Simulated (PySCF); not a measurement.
Gas-phase reaction: 2 AlBr + AlH3 ⇌ Br2 + 3 AlH

Energies from PySCF, thermal terms from the rigid-rotor harmonic-oscillator model, ideal gas at 1 bar. † marks an energy on the PBE0/def2-TZVP geometry and frequencies; other levels use their own. MP2 and CCSD(T) freeze the core. 6-31G* has spherical d functions here. All species are closed-shell singlets. Br: all electrons, no relativistic terms. AlH3: computed as isolated molecules; such fragments, hydroxides, amides, oligomers or adducts are transient or little studied in the gas. MP2 isn't extrapolated to the basis-set limit; its ΔH°(298 K) is 685.2 kJ in def2-SVP and 678.4 kJ in def2-TZVPP. CCSD(T) isn't extrapolated to the basis-set limit; its ΔH°(298 K) is 641.6 kJ in def2-SVP and 637.0 kJ in def2-TZVPP. The harmonic model lacks anharmonicity and excited electronic states, which grow with temperature; levels with a mode under 35 cm⁻¹ are left out.

ΔH° and ΔS° at 298 K: CCSD(T)/def2-TZVPP† 637 kJ, 122 J/K; HF/6-31G* 650 kJ, 121 J/K; MP2/def2-SVP† 685 kJ, 122 J/K.

Question: With the heat capacities included, give log10 K (1 bar) at 500, 600, 1200, 1600, 2000 K from CCSD(T)/def2-TZVPP†, HF/6-31G*, MP2/def2-SVP†.

Answer: 
| T (K) | CCSD(T)/def2-TZVPP† | HF/6-31G* | MP2/def2-SVP† |
|---|---|---|---|
| 500 | -60.2 | -61.6 | -65.2 |
| 600 | -49.0 | -50.2 | -53.2 |
| 1200 | -21.3 | -21.9 | -23.4 |
| 1600 | -14.4 | -14.8 | -15.9 |
| 2000 | -10.2 | -10.6 | -11.5 |
